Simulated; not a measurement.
# Ta2NO2 MXene bilayer (AB) in a perpendicular field, part 2 of 4

Aim: how the Ta2NO2 MXene bilayer (AB) screens a field along its normal, and what the field does to its bands. A positive field points along +c.

Plane-wave DFT, PBE-D4, built-in PAW.

So far. Step 2 (Relaxation): The lattice constant a goes from 3.155 to 3.121 Å.

## Step 3: Atoms held, field 0, start network

A sawtooth potential applies the field, turning back in the middle of the vacuum. With the dipole correction the typed value is the field outside the slab. The induced dipole is small, so the SCF threshold is tight.

The cell differs from the one that the last finished run ended in (c 56.443 → 30.159 Å).

Contents of input.yaml:

```yaml
crystal:
  lattice:
    - [3.1211035534, 0.0, 0.0]
    - [-1.5605517767, 2.7029549651, 0.0]
    - [0.0, 0.0, 30.1587440534]
  atoms:
    - { symbol: O, position: [0.3333333333, 0.6666666667, 0.2984209151] }
    - { symbol: Ta, position: [0.6666666667, 0.3333333333, 0.3343696287] }
    - { symbol: "N", position: [0.0, 0.0, 0.3738384846] }
    - { symbol: Ta, position: [0.3333333333, 0.6666666667, 0.4133101642] }
    - { symbol: O, position: [0.6666666667, 0.3333333333, 0.4492059973] }
    - { symbol: O, position: [0.6666666667, 0.3333333333, 0.550794003] }
    - { symbol: Ta, position: [0.0, 0.0, 0.5866898358] }
    - { symbol: "N", position: [0.3333333333, 0.6666666667, 0.6261615154] }
    - { symbol: Ta, position: [0.6666666667, 0.3333333333, 0.6656303711] }
    - { symbol: O, position: [0.0, 0.0, 0.7015790849] }
kpoints:
  mp_grid: { grid: [18, 18, 1] }
  band_path:
    path: [[0, 0, 0], [0.5, 0, 0], [0.33333333, 0.33333333, 0], [0, 0, 0]]
    npoints: 16
hamiltonian:
  xc: pbe
  dispersion: d4
scf:
  occupations: { method: fermi_dirac, width: 0.02585 }
  convergence: { dr2_threshold: 1.0e-10 }
efield:
  axis: 3
  dipole_correction: true
  ramp_position: 0.97
  ramp_width: 0.06
  amplitude: 0
output:
  dos: { projected: true, e_range: [-6, 5] }
  bader: true
  write_potential: true
  write_density: true
  volumetric_format: npy
  elf: true
```

The run is started by

```console
> dft run input.yaml --threads 4 --pin off --max-ram 12288MiB --backend cpu --events-out ev --progress --plain --runs-dir out
```

Numbers of over 12 decimals in the logs are rounded to 6 here.

Output:

```text
[...]
Crystal: 10 atoms, lattice volume = 254.425 Å³
Basis set: ecut = 420 eV, 4949 PW (Γ)
Bands: 53, of which v1, the nominal top of the filled ones, is band 43 counted from 1 (42 counted from 0)
Symmetry: 6 space group operations
k-points: 37 of 324 (time reversal used)
[...]
SCF iter   1: F=—  HF=-42776.909937 eV  |F-HF|=—  |Δ(HF+E_count)|=         —  Δρ=4.02e-3  dr2=1.10e-1  ethr=1.77e-3  p=-0.000 e·Å  D=-1.49e-9 V/Å  ΔV_dip=0.00 eV  dr2_dipole=8.35e-7  V_vac-E_F(+/−)=5.51/5.51 eV  ⟨swp⟩=9.3  Hψ=9977  notcnv=0  defer=9
efield: sawtooth ramp at fractional position 0.9700 (set: `efield.ramp_position`, or a place that a band, a saddle search or an elastic batch's reference lends), width 0.0600; the density the first Hamiltonian is built on has a dipole p = -0.000 e·Å; the dipole correction subtracts the counter field D = -1.49e-9 V/Å, which shifts the + side's vacuum level by +0.00 eV against the − side's; the planar-averaged density in the ramp window peaks in size at 2.2e-6 e/Å³
[...]
SCF iter   2: F=—  HF=-42776.902995 eV  |F-HF|=—  |Δ(HF+E_count)|=   6.94e-3  Δρ=1.38e-3  dr2=1.69e-2  ethr=1.27e-4  p=-0.000 e·Å  D=-6.94e-5 V/Å  ΔV_dip=0.00 eV  dr2_dipole=2.47e-8  V_vac-E_F(+/−)=5.16/5.16 eV  ⟨swp⟩=3.3  Hψ=3712  notcnv=0  defer=99
[...]
SCF iter   9: F=-42776.902323 eV  HF=-42776.902323 eV  |F-HF|=0.00e0  |Δ(HF+E_count)|=  1.09e-10  Δρ=9.54e-8  dr2=1.39e-11  ethr=1.00e-12  p=-0.000 e·Å  D=-2.24e-9 V/Å  ΔV_dip=0.00 eV  dr2_dipole=6.88e-15  V_vac-E_F(+/−)=5.24/5.24 eV  ⟨swp⟩=13.4  Hψ=6681  notcnv=0
SCF 1 converged in 9 iterations: F = -42776.902323 eV  dr2 = 1.39e-11
[...]
NSCF: frozen V_eff on 49 k-points
efield: sawtooth ramp at fractional position 0.9700 (kept from the solve that this one continues, or follows in the run), width 0.0600; the density the first Hamiltonian is built on has a dipole p = -0.000 e·Å; the dipole correction subtracts the counter field D = -2.24e-9 V/Å, which shifts the + side's vacuum level by +0.00 eV against the − side's; the planar-averaged density in the ramp window peaks in size at 2.1e-6 e/Å³
[...]
SCF converged after 9 iterations
Free energy (F): -42776.902323 eV
[...]
Internal energy: -42776.895661 eV  (E = F + TS)
E sigma→0 (E₀):  -42776.898992 eV
Entropy (-TS):   -0.006662 eV (-0.666 meV/atom)
Fermi energy:    4.415954 eV
Dipole field:    D = 0.000000 V/Å  (p = 0.000000 e·Å, saw-weighted, corrected)
Work function:   Φ+ = 5.2441 eV   Φ− = 5.2441 eV
Levels:          The Fermi level and band energies are counted from a zero that moves with the ramp; work functions are not
[...]
--- Band table (eV; the first three rows and the last of 37) ---
  k-point 0: bands = [... 39 lower, 0.5708, 3.1635, 3.1635, 3.1640, 3.1640, 4.0151, 4.0466, 5.8138, ... 6 higher]
  k-point 1: bands = [... 39 lower, 0.6408, 3.1915, 3.1993, 3.3036, 3.3054, 4.0155, 4.0460, 5.8512, ... 6 higher]
  k-point 2: bands = [... 39 lower, 0.7668, 3.0940, 3.1190, 3.6446, 3.6476, 4.1429, 4.1741, 5.9800, ... 6 higher]
  k-point 36: bands = [... 39 lower, -0.2675, 4.4764, 4.4839, 4.4839, 4.5058, 4.5058, 4.5451, 6.9143, ... 6 higher]
--- Bader charges: 10 sites ---
  site symbol  charge [e]  shift [e]
     0      O     -1.2222     0.0011
     1     Ta      2.1738     0.0012
     2      N     -1.9025     0.0002
     3     Ta      2.1724     0.0012
     4      O     -1.2215     0.0011
     5      O     -1.2215     0.0011
     6     Ta      2.1724     0.0012
     7      N     -1.9025     0.0002
     8     Ta      2.1738     0.0012
     9      O     -1.2222     0.0011
  estimated error of the sums over rays = 5.0e-4 e
```

Run time: 1.8 min. Hardware: 4 threads of Intel Xeon Platinum 8259CL at 2.50GHz (Skylake/Cascade Lake), shared host; peak memory 1 GiB; 7.2 min of CPU time.

Numbers from this step:

```
energy at zero smearing   : -42776.8990 eV
work function, upper face : 5.244 eV
dipole along the normal   : 1.36e-7 e·Å
```

Running mean over a fixed 2.7 Å (it still follows the layers) of the planar mean; the ramp of the sawtooth is left out. The electron's electrostatic potential energy less the Fermi level by z:

z (Å), electron's electrostatic potential energy less the Fermi level (eV) and a bar from the least value:
```
      3.5        5.2 ##############################
      4.0        5.2 ##############################
      4.5        5.2 ##############################
      5.0        5.2 ##############################
      5.5        5.2 ##############################
      6.0        5.2 ##############################
      6.5        5.2 ##############################
      7.0        5.0 ##############################
      7.5        3.8 ############################
      8.0        1.1 ########################
      8.5       -2.7 ##################
      9.0       -7.3 ###########
      9.5      -11.0 ######
     10.0      -13.4 ##
     10.5      -14.3 #
     11.0      -14.9 
     11.5      -14.9 
     12.0      -14.3 #
     12.5      -13.6 ##
     13.0      -11.3 ######
     13.5       -7.8 ###########
     14.0       -3.2 ##################
     14.5        0.5 #######################
     15.0        2.4 ##########################
     15.5        1.4 ########################
     16.0       -1.8 ####################
     16.5       -6.4 #############
     17.0      -10.3 #######
     17.5      -13.0 ###
     18.0      -14.2 #
     18.5      -14.7 #
     19.0      -15.1 
     19.5      -14.4 #
     20.0      -13.8 ##
     20.5      -11.9 #####
     21.0       -8.7 #########
     21.5       -4.1 ################
     22.0        0.0 ######################
     22.5        3.0 ###########################
     23.0        4.8 #############################
     23.5        5.2 ##############################
     24.0        5.2 ##############################
     24.5        5.2 ##############################
     25.0        5.2 ##############################
     25.5        5.2 ##############################
     26.0        5.2 ##############################
     26.5        5.2 ##############################
```

The density of states has structure finer than the step of the table below, so its rows give means over 0.25 eV, whole bins alone (the curve runs from -6 to 1.99 eV). Peaks (eV: height): -5.450: 20.7, -5.230: 21.8, -5.150: 20.1, -5.010: 14.1, -4.260: 19.7, 1.690: 14.2, 1.860: 16.4.

Density of states against energy, zero at the Fermi level; means over each step:

energy (eV), density of states (states/eV a cell) and a bar:
```
    -5.75        5.0 ###########
    -5.50       12.3 ###########################
    -5.25       13.8 ##############################
    -5.00        9.9 ######################
    -4.75        8.5 ###################
    -4.50        4.5 ##########
    -4.25        9.0 ###################
    -4.00        3.1 #######
    -3.75        2.2 #####
    -3.50        0.1 
    -3.25        0.0 
    -3.00        0.0 
    -2.75        0.0 
    -2.50        0.0 
    -2.25        1.3 ###
    -2.00        2.5 #####
    -1.75        2.6 ######
    -1.50        3.0 #######
    -1.25        4.0 #########
    -1.00        1.9 ####
    -0.75        2.0 ####
    -0.50        2.5 #####
    -0.25        2.9 ######
     0.00        2.8 ######
     0.25        2.5 #####
     0.50        2.4 #####
     0.75        2.7 ######
     1.00        3.0 ######
     1.25        5.0 ###########
     1.50        8.1 ##################
     1.75       11.9 ##########################
```

Projected DOS per atom over height of the atomic layer and energy from the Fermi level. Layers: O Ta N Ta O O Ta N Ta O from below.

Values in states/eV, 22 rows by 10 columns, each cell a mean:
```
0.20 2.23 0.49 2.24 0.20 0.20 2.24 0.49 2.23 0.20
0.13 1.55 0.28 1.56 0.13 0.13 1.56 0.28 1.55 0.13
0.07 0.79 0.16 0.79 0.07 0.07 0.79 0.16 0.79 0.07
0.06 0.52 0.13 0.52 0.06 0.06 0.52 0.13 0.52 0.06
0.07 0.46 0.12 0.46 0.07 0.07 0.46 0.12 0.46 0.07
0.11 0.51 0.13 0.51 0.10 0.10 0.51 0.13 0.51 0.11
0.14 0.49 0.12 0.49 0.14 0.14 0.49 0.12 0.49 0.14
0.10 0.35 0.07 0.35 0.10 0.10 0.35 0.07 0.35 0.10
0.12 0.51 0.07 0.51 0.12 0.12 0.51 0.07 0.51 0.12
0.19 0.58 0.08 0.58 0.19 0.19 0.58 0.08 0.58 0.19
0.21 0.39 0.05 0.39 0.21 0.21 0.39 0.05 0.39 0.21
0.18 0.24 0.02 0.24 0.18 0.18 0.24 0.02 0.24 0.18
0.00 0.00 0.00 0.00 0.00 0.00 0.00 0.00 0.00 0.00
0.00 0.00 0.00 0.00 0.00 0.00 0.00 0.00 0.00 0.00
0.00 0.00 0.00 0.00 0.00 0.00 0.00 0.00 0.00 0.00
0.21 0.01 0.16 0.01 0.22 0.22 0.01 0.16 0.01 0.21
0.68 0.06 0.48 0.08 0.72 0.72 0.08 0.48 0.06 0.68
1.18 0.14 0.62 0.15 1.15 1.15 0.15 0.62 0.14 1.18
1.40 0.29 0.63 0.29 1.30 1.30 0.29 0.63 0.29 1.40
2.48 0.53 0.47 0.48 2.27 2.27 0.48 0.47 0.53 2.48
2.10 0.57 0.14 0.60 2.31 2.31 0.60 0.14 0.57 2.10
0.85 0.34 0.12 0.34 0.88 0.88 0.34 0.12 0.34 0.85
```
Columns: height of the atomic layer (Å) from 9 to 21.2 (not evenly spaced); rows upwards: energy from the Fermi level (eV) from -5.96 to 1.96.

Electronic bands along the path, in eV, zero at the Fermi level:

```
  point  band 39  band 40  band 41  band 42  band 43  band 44  band 45  band 46
      Γ    -3.85    -3.85    -1.25    -1.25    -1.25    -1.25    -0.40    -0.37
halfway    -4.14    -4.05    -1.91    -1.84     0.30     0.31     0.49     0.53
      M    -4.28    -4.11    -2.33    -2.22     1.15     1.15     1.81     1.81
halfway    -4.33    -4.21    -1.47    -1.42     1.04     1.05     1.13     1.15
      K    -4.86    -4.68     0.06     0.07     0.07     0.09     0.09     0.13
halfway    -4.24    -4.17    -1.21    -1.19    -0.71    -0.61     1.51     1.51
      Γ    -3.85    -3.85    -1.25    -1.25    -1.25    -1.25    -0.40    -0.37
```

Electrostatic potential energy in the ca plane at fractional y = 0.667, with atoms of O and Ta and N within 0.2 Å of it. With pseudopotentials it is smooth inside the atoms' cores, unlike the true potential.

Ten even steps from '0' (-48 eV) to '9' (10 eV), each cell a mean:
```
56788888899999999886556887656789999999999999
56788888899999999886556887656789999999999999
67887666789999999987667887767889999999999999
88875212579999999998887557888899999999999999
88873000368999999998885003888999999999999999
88873000268999999998885002788999999999999999
88875201579999999998887446888899999999999999
77887656789999999987777888777899999999999999
```
Columns run along c (16.0 Å, from fractional 0.34 to 0.87 of the cell; values clipped at the 3rd and 97th percentile), rows up along a (3.1 Å). Atoms in or near the plane, at fractional coordinates: Ta at (0.41, 0.33), N at (0.63, 0.33).

ELF in the ca plane at fractional y = 0.667, with atoms of O and Ta and N within 0.2 Å of it. It is the smooth field of the valence electrons, not physical close to the nuclei.

Ten even steps from '0' (0.00) to '9' (0.85), each cell a mean:
```
00000000000000001112332565212576410036742332
00000000000000000112432565213576410036742332
00000000000000135542222442222344300024432112
00000000000001479996212323787311100001111137
00000000000002699778522226637720000000001369
00000000000002699668522227627720000000001379
00000000000001479997312324787411000000111247
00000000000000136652112442232234200013431123
```
Columns run along c (16.0 Å, from fractional 0.09 to 0.62 of the cell), rows up along a (3.1 Å). Atoms in or near the plane, at fractional coordinates: O at (0.30, 0.33), Ta at (0.41, 0.33).

Valence density in the ca plane at fractional y = 0.667, with atoms of O and Ta and N within 0.2 Å of it. It is the smooth field of the valence electrons, not physical close to the nuclei.

Ten steps, logarithmic in the rise over the least value, from '0' (0.0 e/Å³) to '9' (6.3 e/Å³), each cell a mean:
```
00000000000000000001224555454433443210012445
00000000000000000001124555554333444210013455
00000000000000000012344444444455443210012344
00000000000000000024676433335788632100001122
00000000000000000137998533346899842100000112
00000000000000000137998533346899842100000112
00000000000000000025776433335788632100001122
00000000000000000012444444444555433100002333
```
Columns run along c (16.0 Å, from fractional 0.05 to 0.58 of the cell), rows up along a (3.1 Å). Atoms in or near the plane, at fractional coordinates: O at (0.30, 0.33), Ta at (0.41, 0.33).

The work function of the upper face is 5.24 eV.

## Step 4: Single point, field 0.03 V/Å

input.yaml: that of step 3 with these lines changed.

```diff
@@ -32,6 +32,4 @@
   ramp_width: 0.06
-  amplitude: 0
+  amplitude: 0.03
 output:
-  dos: { projected: true, e_range: [-6, 5] }
-  bader: true
   write_potential: true
@@ -39,2 +37 @@
   volumetric_format: npy
-  elf: true
```

Output:

```text
[...]
Crystal: 10 atoms, lattice volume = 254.425 Å³
Basis set: ecut = 420 eV, 4949 PW (Γ)
Bands: 53, of which v1, the nominal top of the filled ones, is band 43 counted from 1 (42 counted from 0)
Symmetry: 6 space group operations
k-points: 37 of 324 (time reversal used)
[...]
k-point 0: bands = [... 39 lower, 0.5710, 3.1630, 3.1630, 3.1644, 3.1644, 4.0151, 4.0466, 5.8133, ... 6 higher]
  k-point 1: bands = [... 39 lower, 0.6408, 3.1914, 3.1994, 3.3034, 3.3056, 4.0154, 4.0460, 5.8508, ... 6 higher]
  k-point 2: bands = [... 39 lower, 0.7668, 3.0939, 3.1190, 3.6444, 3.6478, 4.1428, 4.1741, 5.9797, ... 6 higher]
  k-point 36: bands = [... 39 lower, -0.2675, 4.4763, 4.4831, 4.4846, 4.5050, 4.5066, 4.5451, 6.9133, ... 6 higher]
[key lines of the parts left out:]
SCF converged after 11 iterations
Free energy (F): -42776.902598 eV
Fermi energy:    4.415942 eV
Dipole field:    D = 0.013030 V/Å  (p = 0.018321 e·Å, saw-weighted, corrected)
```

The job ended after 38 s (4 threads; peak memory 0.96 GiB; 2.4 min of CPU time).

The dipole is 0.0183 e·Å.

## Step 5: Atoms held, field -0.03 V/Å

input.yaml: that of step 4 with these lines changed.

```diff
@@ -32,3 +32,3 @@
   ramp_width: 0.06
-  amplitude: 0.03
+  amplitude: -0.03
 output:
```

Output:

```text
[...]
Crystal: 10 atoms, lattice volume = 254.425 Å³
Basis set: ecut = 420 eV, 4949 PW (Γ)
Bands: 53, of which v1, the nominal top of the filled ones, is band 43 counted from 1 (42 counted from 0)
Symmetry: 6 space group operations
k-points: 37 of 324 (time reversal used)
[...]
k-point 0: bands = [... 39 lower, 0.5710, 3.1630, 3.1630, 3.1644, 3.1644, 4.0151, 4.0466, 5.8133, ... 6 higher]
  k-point 1: bands = [... 39 lower, 0.6408, 3.1914, 3.1994, 3.3034, 3.3056, 4.0154, 4.0460, 5.8508, ... 6 higher]
  k-point 2: bands = [... 39 lower, 0.7668, 3.0939, 3.1190, 3.6444, 3.6478, 4.1428, 4.1741, 5.9797, ... 6 higher]
  k-point 36: bands = [... 39 lower, -0.2675, 4.4763, 4.4831, 4.4846, 4.5050, 4.5066, 4.5451, 6.9133, ... 6 higher]
[key lines of the parts left out:]
SCF converged after 11 iterations
Free energy (F): -42776.902598 eV
Fermi energy:    4.415942 eV
Dipole field:    D = -0.013033 V/Å  (p = -0.018324 e·Å, saw-weighted, corrected)
```

Elapsed: 38 s, on 4 threads; peak memory 0.96 GiB; 2.4 min of CPU time.

The dipole is -0.0183 e·Å.

## Step 6: Atoms held, field 0.15 V/Å

input.yaml: that of step 5 with these lines changed.

```diff
@@ -30,5 +30,5 @@
   dipole_correction: true
-  ramp_position: 0.97
-  ramp_width: 0.06
-  amplitude: -0.03
+  ramp_position: 0.9456
+  ramp_width: 0.1088
+  amplitude: 0.15
 output:
```

Output:

```text
[...]
Crystal: 10 atoms, lattice volume = 254.425 Å³
Basis set: ecut = 420 eV, 4949 PW (Γ)
Bands: 53, of which v1, the nominal top of the filled ones, is band 43 counted from 1 (42 counted from 0)
Symmetry: 6 space group operations
k-points: 37 of 324 (time reversal used)
[...]
k-point 0: bands = [... 39 lower, 0.5744, 3.1602, 3.1602, 3.1665, 3.1665, 4.0141, 4.0469, 5.8098, ... 6 higher]
  k-point 1: bands = [... 39 lower, 0.6411, 3.1897, 3.2004, 3.3007, 3.3075, 4.0145, 4.0462, 5.8475, ... 6 higher]
  k-point 2: bands = [... 39 lower, 0.7672, 3.0928, 3.1194, 3.6418, 3.6497, 4.1418, 4.1743, 5.9768, ... 6 higher]
  k-point 36: bands = [... 39 lower, -0.2677, 4.4756, 4.4793, 4.4869, 4.5020, 4.5095, 4.5451, 6.9092, ... 6 higher]
[key lines of the parts left out:]
SCF converged after 11 iterations
Free energy (F): -42776.909194 eV
Fermi energy:    4.415611 eV
Dipole field:    D = 0.065158 V/Å  (p = 0.091615 e·Å, saw-weighted, corrected)
```

It took 38 s on 4 threads; peak memory 0.96 GiB; 2.4 min of CPU time.

The dipole is 0.0916 e·Å.

## Step 7: Atoms held, field 0.25 V/Å

input.yaml: that of step 6 with these lines changed.

```diff
@@ -32,3 +32,3 @@
   ramp_width: 0.1088
-  amplitude: 0.15
+  amplitude: 0.25
 output:
```

Output:

```text
[...]
Crystal: 10 atoms, lattice volume = 254.425 Å³
Basis set: ecut = 420 eV, 4949 PW (Γ)
Bands: 53, of which v1, the nominal top of the filled ones, is band 43 counted from 1 (42 counted from 0)
Symmetry: 6 space group operations
k-points: 37 of 324 (time reversal used)
[...]
k-point 0: bands = [... 39 lower, 0.5785, 3.1575, 3.1575, 3.1678, 3.1678, 4.0124, 4.0472, 5.8063, ... 6 higher]
  k-point 1: bands = [... 39 lower, 0.6416, 3.1872, 3.2015, 3.2978, 3.3090, 4.0127, 4.0466, 5.8442, ... 6 higher]
  k-point 2: bands = [... 39 lower, 0.7679, 3.0908, 3.1200, 3.6388, 3.6513, 4.1401, 4.1746, 5.9736, ... 6 higher]
  k-point 36: bands = [... 39 lower, -0.2681, 4.4743, 4.4757, 4.4876, 4.5000, 4.5117, 4.5450, 6.9053, ... 6 higher]
[key lines of the parts left out:]
SCF converged after 11 iterations
Free energy (F): -42776.921409 eV
Fermi energy:    4.414994 eV
Dipole field:    D = 0.108601 V/Å  (p = 0.152698 e·Å, saw-weighted, corrected)
```

The job ended after 39 s (4 threads; peak memory 0.97 GiB).

The dipole is 0.153 e·Å.

## Step 8: Single point, field -0.25 V/Å

input.yaml: that of step 7 with these lines changed.

```diff
@@ -32,4 +32,6 @@
   ramp_width: 0.1088
-  amplitude: 0.25
+  amplitude: -0.25
 output:
+  dos: { projected: true, e_range: [-6, 5] }
+  bader: true
   write_potential: true
@@ -37 +39,2 @@
   volumetric_format: npy
+  elf: true
```

Output:

```text
[...]
Crystal: 10 atoms, lattice volume = 254.425 Å³
Basis set: ecut = 420 eV, 4949 PW (Γ)
Bands: 53, of which v1, the nominal top of the filled ones, is band 43 counted from 1 (42 counted from 0)
Symmetry: 6 space group operations
k-points: 37 of 324 (time reversal used)
[...]
--- Bader charges: 10 sites ---
  site symbol  charge [e]  shift [e]
     0      O     -1.2150     0.0011
     1     Ta      2.1786     0.0012
     2      N     -1.9023     0.0002
     3     Ta      2.1718     0.0012
     4      O     -1.2216     0.0011
     5      O     -1.2215     0.0011
     6     Ta      2.1731     0.0012
     7      N     -1.9026     0.0002
     8     Ta      2.1689     0.0012
     9      O     -1.2294     0.0011
  estimated error of the sums over rays = 5.3e-4 e
[key lines of the parts left out:]
SCF converged after 11 iterations
Free energy (F): -42776.921409 eV
Fermi energy:    4.414994 eV
Dipole field:    D = -0.108602 V/Å  (p = -0.152700 e·Å, saw-weighted, corrected)
```

The job ended after 1.9 min (4 threads; peak memory 0.99 GiB; 7.3 min of CPU time).

The dipole is -0.153 e·Å.

(Part 2 of 4 ends here.)

[Logs are printed without paths, hosts, clocks, repeated set-up lines and the standing remarks that a program may print on its own settings, such as how far it seeks lower states.]

[Hosts, paths, dates, database ids (printed as entryN), source tags and the programs' standing remarks are cut or masked in the printed files.]

[Maps of the electrostatic potential energy from the program leave out the sawtooth potential of an applied field or a dipole correction, so their vacuum need not be flat; planar profiles and work functions include it.]

[The density of states shown here was stored with 400 of the rows of the run's finer table, so its peaks can read low, often by over a quarter, or be missed, and its means over a window can be off by a tenth or more.]
